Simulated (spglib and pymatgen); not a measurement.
Total pair distribution g(r) of the ideal crystal, all pairs weighted alike, broadened by a Gaussian of σ = 0.08 Å:

| r (Å) | g(r) |
|---|---|
| 2.8 | 0.00 |
| 2.9 | 0.03 |
| 3.0 | 0.43 |
| 3.1 | 1.85 |
| 3.2 | 3.38 |
| 3.3 | 4.41 |
| 3.4 | 4.20 |
| 3.5 | 3.12 |
| 3.6 | 2.09 |
| 3.7 | 0.83 |
| 3.8 | 0.09 |
| 3.9 | 0.01 |
| 4.0 | 0.14 |
| 4.1 | 0.71 |
| 4.2 | 1.42 |
| 4.3 | 1.50 |
| 4.4 | 1.13 |
| 4.5 | 0.62 |
| 4.6 | 0.59 |
| 4.7 | 0.29 |
| 4.8 | 0.03 |
| 4.9 | 0.01 |
| 5.0 | 0.12 |
| 5.1 | 0.49 |
| 5.2 | 0.75 |
| 5.3 | 0.93 |
| 5.4 | 0.90 |
| 5.5 | 0.65 |
| 5.6 | 0.71 |
| 5.7 | 1.22 |
| 5.8 | 1.95 |
| 5.9 | 2.13 |
| 6.0 | 1.36 |

Task: Pick the candidate that matches the pair distribution.
A) TlBr, Fm-3m (No. 225), a = b = c = 6.6841 Å, α = β = γ = 90.00°
B) TlBr, Cmcm (No. 63), a = 4.4195 Å, b = 12.4445 Å, c = 4.9718 Å, α = β = γ = 90.00°
C) Pr3Tl5, Cmcm (No. 63), a = 10.3608 Å, b = 8.4137 Å, c = 10.6572 Å, α = β = γ = 90.00°
D) TlI, Pm-3m (No. 221), a = b = c = 4.2382 Å, α = β = γ = 90.00°

Result: C, Pr3Tl5, Cmcm (No. 63), a = 10.3608 Å, b = 8.4137 Å, c = 10.6572 Å, α = β = γ = 90.00°

Other candidates: TlBr, DFT-relaxed, Materials Project mp-568949; TlBr, DFT-relaxed, Materials Project mp-568560; TlI, DFT-relaxed, Materials Project mp-23197.

Coordinates from mp-1189377 of the Materials Project (computed, not measured). By spglib and pymatgen, symprec 0.01 Å.
